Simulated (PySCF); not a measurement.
Gas-phase reaction: InH + C₄H₆ (butadiene) → InCH₃ + C₃H₄ (allene)

Computed with PySCF (xtb for GFN2) and rigid-rotor harmonic-oscillator thermochemistry at 1 bar. † marks an energy on the PBE0/def2-TZVP geometry and frequencies; other levels use their own. All species are closed-shell singlets. B3LYP is the form with VWN-RPA correlation. In: scalar-relativistic def2 core potential, no spin-orbit coupling. InH, InCH₃: computed as isolated molecules; such fragments, hydroxides, amides, oligomers or adducts are transient or little studied in the gas. The harmonic model lacks anharmonicity and excited electronic states, which grow with temperature; levels with a mode under 35 cm⁻¹ are left out. Internal rotation in C₄H₆ (butadiene) is treated as a harmonic vibration of one conformer, which makes the entropy rough.

ΔH° and ΔS° at 298 K: B3LYP/def2-TZVP† 28 kJ, 18 J/K; BLYP/def2-TZVP† 23 kJ, 18 J/K; GFN2-xTB 89 kJ, 20 J/K; HF/def2-TZVP† 48 kJ, 18 J/K.

Q: With the heat capacities included, give log10 K (1 bar) at 500, 600, 1200, 1400, 1800 K from B3LYP/def2-TZVP†, BLYP/def2-TZVP†, GFN2-xTB, HF/def2-TZVP†.

A: 
```
T (K)  B3LYP/def2-TZVP†  BLYP/def2-TZVP†  GFN2-xTB  HF/def2-TZVP†
-----  ----------------  ---------------  --------  -------------
500                -2.0             -1.5      -8.2           -4.1
600                -1.5             -1.0      -6.7           -3.2
1200               -0.3              0.0      -2.8           -1.1
1400               -0.1              0.1      -2.3           -0.9
1800                0.1              0.2      -1.6           -0.5
```
